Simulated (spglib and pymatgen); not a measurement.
# La2Pt2O7 structure problem

Space group Fd-3m, origin choice 1 (No. 227); a = 10.543 Å, b = 10.543 Å, c = 10.543 Å, α = 90.00°, β = 90.00°, γ = 90.00°

| atom | site | symmetry | x | y | z |
|---|---|---|---|---|---|
| La | 16d | .-3m | 0.6250 | 0.6250 | 0.6250 |
| Pt | 16c | .-3m | 0.1250 | 0.1250 | 0.1250 |
| O | 48f | 2.mm | 0.0000 | 0.0000 | 0.2067 |
| O | 8b | -43m | 0.5000 | 0.5000 | 0.5000 |

Task: List the strongest reflections for Cu Kα radiation (λ = 1.54184 Å).

Result: Simulated powder pattern, Cu Kα, λ = 1.54184 Å (kinematic, ideal powder, no thermal factors, no anomalous dispersion; the 30 strongest lines at most, above 1 %, up to 2θ = 90°):

```tsv
2θ (°)	d (Å)	I/Imax (%)	hkl
14.55	6.087	5.0	(111)
28.07	3.179	4.7	(311)
29.34	3.044	100	(222)
34.01	2.636	37	(400)
44.66	2.029	1.5	(333)+(511)
48.86	1.864	46	(440)
51.26	1.782	1.3	(531)
58.03	1.589	45	(622)
60.87	1.522	11	(444)
68.34	1.373	1.4	(731)+(553)
71.60	1.318	6.9	(800)
79.20	1.209	19	(662)
81.69	1.179	16	(840)
```

Structure: Materials Project mp-755026, relaxed with DFT. By spglib and pymatgen, symprec 0.01 Å.
